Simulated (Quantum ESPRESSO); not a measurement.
# K2LiScF6: field gradients at the nuclei

```xyz
10
Lattice="0.0000 4.1448 4.1448 4.1448 0.0000 4.1448 4.1448 4.1448 0.0000" Properties=species:S:1:pos:R:3 pbc="T T T"
K      2.0724     2.0724     2.0724
K      6.2172     6.2172     6.2172
Li     4.1448     4.1448     4.1448
Sc     0.0000     0.0000     0.0000
F      4.1448     4.1448     2.0358
F      4.1448     4.1448     6.2538
F      2.0358     4.1448     4.1448
F      6.2538     4.1448     4.1448
F      4.1448     2.0358     4.1448
F      4.1448     6.2538     4.1448
```
The cell comes from the Materials Project (a computed structure). It is K2LiScF6 in Fm-3m; whether this form has been observed was not checked. Stability against distortions was not tested. The run has no spin polarisation.

Principal values are ordered |Vxx| ≤ |Vyy| ≤ |Vzz|, η = (Vxx − Vyy)/Vzz, and C_Q = eQVzz/h is given by its size. Cores are frozen. Against all-electron runs on small test molecules, this scheme's |Vzz| missed by −6 to +4 % (−29 % in KF) on F.

Quadrupole moments taken as inputs (sizes, barn, from the tables of PySCF and pymatgen): ³⁹K 0.0585, ⁷Li 0.0401, ⁴⁵Sc 0.22.

Question: What do the calculations give at each independent site (field gradients by PBE PAW (JTH datasets; density from pw.x of a modified build of Quantum ESPRESSO, gradients reconstructed from it by a script), 22.5 Ha, k-mesh 5×5×5 through Γ)?

Answer: 
```tsv
site	site symmetry	Vzz (a.u.)	η_Q	∣C_Q∣ (MHz)
K (atoms 1, 2)	-43m	0	–	0 (³⁹K)
Li (atom 3)	m-3m	0	–	0 (⁷Li)
Sc (atom 4)	m-3m	0	–	0 (⁴⁵Sc)
F (atoms 5, 6, 7, 8, 9, 10)	4mm	0.301	0.00	–
```
